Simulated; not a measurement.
A set of cells, compared by their density of states at the Fermi level.

Cell A: CuAu (P4/mmm), 2 atoms in the cell; spin state with PBE: run without spin, k-point mesh 16×16×14 on the run's own vectors.
```
CELL_PARAMETERS angstrom
      2.87517     0.00000     0.00000
      0.00000     2.87517     0.00000
      0.00000     0.00000     3.62986
ATOMIC_POSITIONS crystal
  Cu 0.50000 0.50000 0.50000
  Au 0.00000 0.00000 0.00000
```

Cell B: CuPt (R-3m), 2 atoms in the cell; this is a cell whose start was taken from, or built on, an entry of a structure database, and that this text hasn't matched to a measured one; spin state with PBE: run without spin, k-point mesh 20×20×20 on the run's own vectors.
```yaml
crystal:
  lattice:
    - [-1.36940, 2.37188, 0.00000]
    - [-2.73881, 0.00000, 0.00000]
    - [-1.36940, 0.79063, 4.31385]
  atoms:
    - { symbol: Cu, position: [0.00000, 0.00000, 0.00000] }
    - { symbol: Pt, position: [0.50000, 0.50000, 0.50000] }
```

Computed with an electronic-structure code (plane waves, PAW), its PAW set soft_1, cutoff 500 eV. The structures are at rest with PBE; other levels are single points on them. Neutral cells; Fermi-Dirac smearing of at most 0.10 eV in the solids, energies taken to zero width. The lattices are those relaxed with PBE, so at other levels the solids can be strained. The runs are scalar-relativistic, without spin-orbit coupling. A dispersion term ran beside these levels; it doesn't touch the electrons. Both spins, broadened by a Gaussian of 0.2 eV on the run's mesh.

Task: Predict the density of states at the Fermi level (states/eV per atom) of each cell with r2SCAN.

Result: 
```tsv
cell	r2SCAN
A	0.26
B	0.43
```

With r2SCAN the value of B exceeds that of A by 0.17 states/eV per atom.

The program is a quantum-chemistry and plane-wave code.
